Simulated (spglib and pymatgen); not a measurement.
```
CELL_PARAMETERS angstrom
     -4.16972     4.16972     6.81020
      4.16972    -4.16972     6.81020
      4.16972     4.16972    -6.81020
ATOMIC_POSITIONS crystal
  Ce 0.00000 0.00000 0.00000
  Ce 0.50000 0.50000 0.00000
  Ce 0.01752 0.51752 0.84668
  Ce 0.98248 0.48248 0.15332
  Ce 0.51752 0.67084 0.50000
  Ce 0.48248 0.32916 0.50000
  Ce 0.67084 0.17084 0.15332
  Ce 0.32916 0.82916 0.84668
  Ce 0.17084 0.01752 0.50000
  Ce 0.82916 0.98248 0.50000
  Sn 0.75000 0.75000 0.00000
  Sn 0.25000 0.25000 0.00000
  Sn 0.37224 0.87224 0.24448
  Sn 0.62776 0.12776 0.75552
  Sn 0.87224 0.62776 0.50000
  Sn 0.12776 0.37224 0.50000
```

Problem. Write the same structure as an XYZ file.

Solution. 
```xyz
16
Lattice="-4.1697 4.1697 6.8102 4.1697 -4.1697 6.8102 4.1697 4.1697 -6.8102" Properties=species:S:1:pos:R:3 pbc="T T T"
Ce     0.0000     0.0000     0.0000
Ce     0.0000     0.0000     6.8102
Ce     5.6153     1.4456    -2.1223
Ce    -1.4456     2.7242     8.9325
Ce     2.7242     1.4456     4.6879
Ce     1.4456     2.7242     2.1223
Ce    -1.4456     2.7242     4.6879
Ce     5.6153     1.4456     2.1223
Ce     1.4456     2.7242    -2.1223
Ce     2.7242     1.4456     8.9325
Sn     0.0000     0.0000    10.2153
Sn     0.0000     0.0000     3.4051
Sn     3.1043    -1.0654     6.8102
Sn     1.0654     5.2352     0.0000
Sn     1.0654     3.1043     6.8102
Sn     3.1043     1.0654     0.0000
```

Coordinates from mp-1105948 of the Materials Project (computed, not measured). By spglib and pymatgen, symprec 0.01 Å.
